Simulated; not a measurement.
H₂I₂Si, triplet, at the geometry of the source list (a higher spin typed on purpose: for a closed-shell molecule this is an excited state) (core potentials on I). Base run: PBE0/def2-SVP run with an electronic-structure code.

The program was given this input:
Input for the program:
```yaml
crystal:
  periodic: [false, false, false]
  atoms:
    - {symbol: Si, position_ang: [-0.00390000, -0.26580000, 0.00550000]}
    - {symbol: I, position_ang: [2.01550000, 1.13410000, 0.00510000]}
    - {symbol: I, position_ang: [-1.98110000, 1.19200000, -0.05340000]}
    - {symbol: H, position_ang: [-0.03290000, -1.00430000, 1.25140000]}
    - {symbol: H, position_ang: [0.00240000, -1.05600000, -1.20860000]}
basis:
  gaussian:
    orbitals: def2-SVP
hamiltonian:
  xc: pbe0
magnetization: {spin_polarized: true, initial_magnetization: 2}
```

Variants of this job, named by their change:

| change | basis functions | E (Eh) |
|---|---|---|
| base | 80 | -885.80387 |
| basis = jorge-DZP-DKH; relativity = spin-free X2C; nucleus = Gaussian | 130 | -14510.13240 |
| basis = jorge-DZP-DKH; relativity = spin-free X2C | 130 | -14510.53707 |
| basis = ANO-RCC-VDZP; relativity = none | 114 | -13644.78070 |
| basis = ANO-RCC-VDZP; relativity = spin-free X2C; nucleus = Gaussian | 114 | -14521.17197 |
| basis = x2c-SVPall; relativity = none | 100 | -13744.68961 |
| basis = ANO-RCC-VDZP; relativity = spin-free X2C | 114 | -14521.64903 |
| basis = jorge-DZP-DKH; relativity = none | 130 | -13978.07203 |
| basis = x2c-SVPall; relativity = spin-free X2C; nucleus = Gaussian | 100 | -14519.92434 |
| basis = x2c-SVPall; relativity = spin-free X2C | 100 | -14520.28132 |

Total energies compare only within one method and basis.

The program warned in this series: the basis is contracted for relativity, which the run leaves out.

Basis sets contracted for a relativistic Hamiltonian are a mismatch without it, so the rows without relativity aren't non-relativistic limits. No row has spin-orbit coupling; sets with core potentials leave out the core electrons.
